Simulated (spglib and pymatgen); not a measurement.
# Ba2GdTaO6: one structure

```yaml
crystal:
  lattice:
    - [-3.02818, 3.02818, 4.31076]
    - [3.02818, -3.02818, 4.31076]
    - [3.02818, 3.02818, -4.31076]
  atoms:
    - { symbol: Ba, position: [0.75000, 0.25000, 0.50000] }
    - { symbol: Ba, position: [0.25000, 0.75000, 0.50000] }
    - { symbol: Gd, position: [0.50000, 0.50000, 0.00000] }
    - { symbol: Ta, position: [0.00000, 0.00000, 0.00000] }
    - { symbol: O, position: [0.26383, 0.20301, 0.46684] }
    - { symbol: O, position: [0.73617, 0.79699, 0.53316] }
    - { symbol: O, position: [0.20301, 0.73617, 0.93918] }
    - { symbol: O, position: [0.79699, 0.26383, 0.06082] }
    - { symbol: O, position: [0.23427, 0.23427, 0.00000] }
    - { symbol: O, position: [0.76573, 0.76573, 0.00000] }
```

### Question
Give the reciprocal lattice vectors (with 2π) and the volume of the Brillouin zone.

### Answer
rows in 1/Å:
```
0.0000  1.0375  0.7288
1.0375  0.0000  0.7288
1.0375  1.0375  0.0000
```

Zone volume 1.569 Å⁻³.

### Question
Reduce the Γ-centred 5×5×5 Monkhorst–Pack mesh by symmetry and time reversal: how many points are left?

### Answer
21 of 125.

The structure is the DFT-relaxed one (GGA, GGA+U or r2SCAN) of Materials Project entry mp-1205549. (spglib and pymatgen; tolerance 0.01 Å.)
